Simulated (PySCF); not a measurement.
Gas-phase reaction: 2 BCl + F2 → 2 BF + 2 Cl

Energies from PySCF, thermal terms from the rigid-rotor harmonic-oscillator model, ideal gas at 1 bar. Table values come from the NASA 1993 polynomials. After a fit of one offset per element over all species, the range-separated, M06-2X, PBE0/def2-QZVP and CCSD(T)/def2-TZVPP enthalpies, where run, lie to one side of the table for BCl (+35 kJ/mol): a fault of the table's entry, another state or a shared error of the levels is possible; this was not checked at source. † marks an energy on the PBE0/def2-TZVP geometry and frequencies; other levels use their own. MP2 freezes the core. 6-31G* has spherical d functions here. Open shells (unrestricted): Cl (multiplicity 2, electronic degeneracy 6); the rest are closed-shell singlets. Spin-orbit splitting is ignored; it lowers the true energy and changes the entropy of Cl. For this reaction the table lies outside the span of B3LYP, CCSD(T), M06-2X, MP2, PBE0, r2SCAN, ωB97M-V, ωB97X-V in their largest bases here; which side is off was not settled. MP2 isn't extrapolated to the basis-set limit; its ΔH°(298 K) is -378.2 kJ in def2-SVP and -350.9 kJ in def2-TZVPP. The harmonic model lacks anharmonicity and excited electronic states, which grow with temperature; levels with a mode under 35 cm⁻¹ are left out. The table's entry may be an old estimate for BCl, BF (not checked at source).

log10 K (1 bar standard state):

```csv
T (K),table,BLYP/def2-TZVP†,HF/6-31G*,MP2/def2-SVP†,MP2/def2-TZVPP†
600,29.1,33.3,53.8,38.7,36.3
1200,17.4,19.6,29.8,22.3,21.1
1400,15.7,17.6,26.4,20.0,18.9
1800,13.5,15.0,21.9,16.9,16.1
2000,12.7,14.1,20.3,15.8,15.1
```
Ten kJ in ΔG° is worth 0.87 decades in K at 600 K and 0.26 at 2000 K.
